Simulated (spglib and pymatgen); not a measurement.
A powder of Ca$_{7}$Ni$_{4}$Sn$_{13}$ is tetragonal.

Simulated powder pattern, Fe Kα, λ = 1.93735 Å (kinematic, ideal powder, no thermal factors, no anomalous dispersion; the 18 strongest lines at most, above 1 %, up to 2θ = 90°):

| 2θ (°) | I/Imax (%) |
|---|---|
| 9.91 | 18 |
| 24.32 | 20 |
| 26.32 | 11 |
| 28.29 | 12 |
| 30.04 | 12 |
| 39.02 | 12 |
| 40.36 | 100 |
| 44.17 | 20 |
| 45.46 | 31 |
| 49.83 | 33 |
| 51.18 | 21 |
| 55.45 | 17 |
| 57.45 | 28 |
| 69.72 | 18 |
| 74.22 | 14 |
| 77.75 | 13 |
| 80.51 | 15 |
| 87.00 | 12 |

Index the lines and give the lattice centring and cell parameters.

Centring P, a = b = 11.2126 Å, c = 4.5992 Å, α = β = γ = 90.00°. Lines: 9.91° (100), 24.32° (001), 26.32° (101), 28.29° (220), 30.04° (300), 39.02° (301), 40.36° (131)+(311), 44.17° (231)+(321), 45.46° (420)+(240), 49.83° (002), 51.18° (340)+(500), 55.45° (520)+(250), 57.45° (431)+(501), 69.72° (422)+(242), 74.22° (342)+(502), 77.75° (522)+(252), 80.51° (711)+(551), 87.00° (133)+(313). The structure behind the pattern has space group P4/m (No. 83); the lines alone need not fix it.

The structure is the DFT-relaxed one (GGA, GGA+U or r2SCAN) of Materials Project entry mp-31158. Worked out with spglib and pymatgen to 0.01 Å.
